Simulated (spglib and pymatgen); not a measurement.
Space group Pm-3m (No. 221); a = 4.155 Å, b = 4.155 Å, c = 4.155 Å, α = 90.00°, β = 90.00°, γ = 90.00°

```csv
atom,site,symmetry,x,y,z
Hf,1b,m-3m,0.5000,0.5000,0.5000
Pb,1a,m-3m,0.0000,0.0000,0.0000
O,3c,4/mm.m,0.0000,0.5000,0.5000
```

Question: Which reflections appear in the electron diffraction pattern down [101]?

Answer: one of each Friedel pair, out to 0.96 1/Å (kinematic intensities, thin crystal, no double diffraction; above 0.5 % of the strongest):

```json
[
 {"hkl": "010", "g (1/Å)": "0.241", "d (Å)": "4.155", "I (%)": "0.5"},
 {"hkl": "1 0 -1", "g (1/Å)": "0.340", "d (Å)": "2.938", "I (%)": "79"},
 {"hkl": "1 1 -1", "g (1/Å)": "0.417", "d (Å)": "2.399", "I (%)": "9.6"},
 {"hkl": "1 -1 -1", "g (1/Å)": "0.417", "d (Å)": "2.399", "I (%)": "9.6"},
 {"hkl": "020", "g (1/Å)": "0.481", "d (Å)": "2.078", "I (%)": "100"},
 {"hkl": "1 2 -1", "g (1/Å)": "0.589", "d (Å)": "1.696", "I (%)": "33"},
 {"hkl": "1 -2 -1", "g (1/Å)": "0.589", "d (Å)": "1.696", "I (%)": "33"},
 {"hkl": "2 0 -2", "g (1/Å)": "0.681", "d (Å)": "1.469", "I (%)": "54"},
 {"hkl": "1 3 -1", "g (1/Å)": "0.798", "d (Å)": "1.253", "I (%)": "2.8"},
 {"hkl": "1 -3 -1", "g (1/Å)": "0.798", "d (Å)": "1.253", "I (%)": "2.8"},
 {"hkl": "2 2 -2", "g (1/Å)": "0.834", "d (Å)": "1.200", "I (%)": "35"},
 {"hkl": "2 -2 -2", "g (1/Å)": "0.834", "d (Å)": "1.200", "I (%)": "35"},
 {"hkl": "040", "g (1/Å)": "0.963", "d (Å)": "1.039", "I (%)": "25"}
]
```

Coordinates from mp-22535 of the Materials Project (computed, not measured). Worked out with spglib and pymatgen to 0.01 Å.
